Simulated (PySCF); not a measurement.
C5H8O3, SMILES CC(=O)CCC(=O)O, GFN2-xTB optimised geometry.

```
16

C      0.43    -2.10     1.30
C      0.85    -0.65     1.38
O      0.89    -0.04     2.42
C      1.21    -0.01     0.05
C      0.68     1.42     0.00
C     -0.83     1.42     0.00
O     -1.53     0.44     0.00
O     -1.33     2.66     0.00
H      1.14    -2.66     0.69
H      0.36    -2.53     2.29
H     -0.54    -2.13     0.81
H      0.80    -0.60    -0.77
H      2.30     0.00    -0.03
H      1.03     1.95    -0.89
H      1.01     1.97     0.88
H     -2.30     2.64     0.02
```

Density from PySCF with CAM-B3LYP/def2-TZVP at that geometry.

Minimum of the electron density along straight lines between bonded atoms, close to the bond critical point (lines longer than 1.1 times the sum of covalent radii, or with two minima, are not listed):

```tsv
bond	length / Å	ρ at the minimum / e bohr⁻³	∇²ρ there / e bohr⁻⁵	position (fraction from the first atom)
C1–C2	1.501	0.267	-0.72	0.48
C2–O3	1.204	0.429	-0.15	0.34
C2–C4	1.523	0.259	-0.68	0.51
C4–C5	1.526	0.247	-0.62	0.50
C5–C6	1.508	0.264	-0.71	0.47
C6–O7	1.202	0.437	-0.30	0.34
C6–O8	1.337	0.315	-0.71	0.34
C1–H9	1.087	0.278	-0.96	0.64
C1–H10	1.086	0.282	-0.99	0.65
C1–H11	1.089	0.277	-0.95	0.65
C4–H12	1.089	0.283	-0.99	0.64
C4–H13	1.092	0.277	-0.95	0.64
C5–H14	1.091	0.279	-0.97	0.64
C5–H15	1.092	0.280	-0.98	0.65
O8–H16	0.970	0.350	-2.40	0.81
```
